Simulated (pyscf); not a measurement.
Structures and frequencies: ωB97X-D3(BJ)/def2-SVP in PySCF.

### Question
PBE/def2-TZVP puts the barrier of H₂B–NH–GeH₃ + NH₃ → H₂N–GeH₃ + H₂B–NH₂ (four-centre exchange; singlet surface; B–N, H–N broken, H–N, B–N formed) at 34.3 kJ/mol and the reaction energy at -1.8 kJ/mol, from the separated reactants. What do B3LYP-D3(BJ)/def2-TZVP, PBE0-D3(BJ)/def2-TZVP, ωB97M-D3(BJ)/def2-TZVP give on the same structures?

### Answer
B3LYP-D3(BJ): ΔE‡ = 57.4 kJ/mol, ΔE = +0.6 kJ/mol; PBE0-D3(BJ): ΔE‡ = 34.4 kJ/mol, ΔE = 0.0 kJ/mol; ωB97M-D3(BJ): ΔE‡ = 53.1 kJ/mol, ΔE = +0.2 kJ/mol. PBE's barrier matches one of them and lies within 23.1 kJ/mol of the others. Its reaction energy lies under all of them, by 1.8 to 2.4 kJ/mol. On the reactant side the descent ends in an adduct with a B–N contact, 32.1 kJ/mol under the separated species and 84.3 kJ/mol under the saddle at ωB97X-D3(BJ)/def2-TZVP. On the product side the descent ends in an adduct with a B–N contact, 25.4 kJ/mol under the separated species and 74.4 kJ/mol under the saddle at ωB97X-D3(BJ)/def2-TZVP. What is counted as formed (B–N) is already present as a longer contact in the reactant adduct; forming that adduct is a step of its own. What is counted as broken (B–N) persists as a longer contact in the product adduct; parting that adduct is a step of its own. This is the saddle that the search found; another between the same sides may lie lower. Elements up to Kr have no core potential and no relativistic terms here.
